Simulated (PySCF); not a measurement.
Gas-phase reaction: 4 (CH3)3Si ⇌ 4 H2CSiH2 + C4H8 (isobutene) + 2 C2H6

Energies from PySCF (xtb for GFN2), thermal terms from the rigid-rotor harmonic-oscillator model, ideal gas at 1 bar. † marks an energy on the PBE0/def2-TZVP geometry and frequencies; other levels use their own. CCSD(T) freezes the core. 6-31G* has spherical d functions here. Open shells (unrestricted): (CH3)3Si (multiplicity 2); the rest are closed-shell singlets. GFN2 has no spin-polarisation term. (CH3)3Si, H2CSiH2: computed as isolated molecules; such fragments, hydroxides, amides, oligomers or adducts are transient or little studied in the gas. CCSD(T) isn't extrapolated to the basis-set limit. The harmonic model lacks anharmonicity and excited electronic states, which grow with temperature; levels with a mode under 35 cm⁻¹ are left out. Internal rotation in (CH3)3Si, C4H8 (isobutene), C2H6 is treated as a harmonic vibration of one conformer, which makes the entropy rough.

ΔH° and ΔS° at 298 K: CCSD(T)/def2-SVP† 402 kJ, 376 J/K; GFN2-xTB -58 kJ, 370 J/K; HF/6-31G* 616 kJ, 379 J/K.

Problem. With the heat capacities included, give log10 K (1 bar) at 500, 600, 800, 1600, 1800 K from CCSD(T)/def2-SVP†, GFN2-xTB, HF/6-31G*.

Solution. 
```
T (K)  CCSD(T)/def2-SVP†  GFN2-xTB  HF/6-31G*
-----  -----------------  --------  ---------
500                -22.7      25.3      -44.8
600                -15.8      24.3      -34.2
800                 -7.4      22.9      -21.2
1600                 4.7      20.5       -2.0
1800                 6.0      20.2        0.0
```
